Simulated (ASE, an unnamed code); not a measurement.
Ge, cell Ge64, brought to this temperature after a much hotter stage, target 1310 K and zero pressure, same cell contents at two levels. Level A: the machine-learned potential CHGNet 0.3.0 run with ASE, 9.0 ps [in the run: it was liquid; mean temperature 1312 K (target 1310 K)]. Level B: PBE (unnamed code), 8.0 ps; it ended at a mean pressure of -0.1 GPa and 1236 K.

The cell was prepared with CHGNet: melt: 1200 steps of 3.0 fs, 2059 K, NVT (Langevin); cool: 300 steps of 3.0 fs, 2059 to 1393 K, NVT (Langevin); cool: 600 steps of 3.0 fs, 1393 to 1310 K, Langevin with a Berendsen-type barostat every 10 steps; settle: 1200 steps of 3.0 fs, 1310 K, Langevin with a Berendsen-type barostat every 10 steps; hold: 300 steps, 1310 K, NVT (Langevin) at the mean cell. DFT then ran 330 Langevin steps, with the cell rescaled towards the target pressure between stages. On the run's last frame a denser k-mesh moved the forces by 0.098 eV/Å rms, the static pressure by 0.14 GPa and the free energy by 8 meV/atom, which is about how far such values are converged. Warnings of the run: stress scf threshold loose, symmetry auto disabled.

```
quantity                                                                                      level A                                       level B
-------------------------------------------------------  --------------------------------------------  --------------------------------------------
volume per atom                                                                               24.2 Å³                                       23.5 Å³
density                                                                                    4.99 g/cm³                                    5.13 g/cm³
first peak of g(r)                                                                 2.63 Å, height 1.9                            2.70 Å, height 2.1
first minimum of g(r)                                                                      near 3.5 Å                                    near 3.6 Å
coordination of Ge (to each level's first minimum)        6.8 (7-fold 30 %, 6-fold 27 %, 8-fold 20 %)   8.0 (8-fold 30 %, 7-fold 23 %, 9-fold 23 %)
Ge-Ge-Ge angle                                           mean 98°, spread 33°, most frequent near 56°  mean 98°, spread 33°, most frequent near 56°
state                                                                    all species diffuse (liquid)                  all species diffuse (liquid)
diffusion coefficient of Ge (no finite-size correction)                         17 × 10⁻⁵ cm²/s (± 3)                         14 × 10⁻⁵ cm²/s (± 2)
mean vibrational (phonon) frequency                                                           2.1 THz                                       2.5 THz
```

Level A scored on frames of level B's trajectory:
```yaml
rms force component in DFT: 0.59 eV/Å
rms force difference, CHGNet less DFT: 0.321 eV/Å
relative_force_difference: 54 %
slope of CHGNet against DFT forces: 0.51
rms_difference_of_relative_energies: 6.6 meV/atom
spread of DFT energies over the frames: 10.2 meV/atom
static pressure, CHGNet less DFT: -0.85 GPa
```
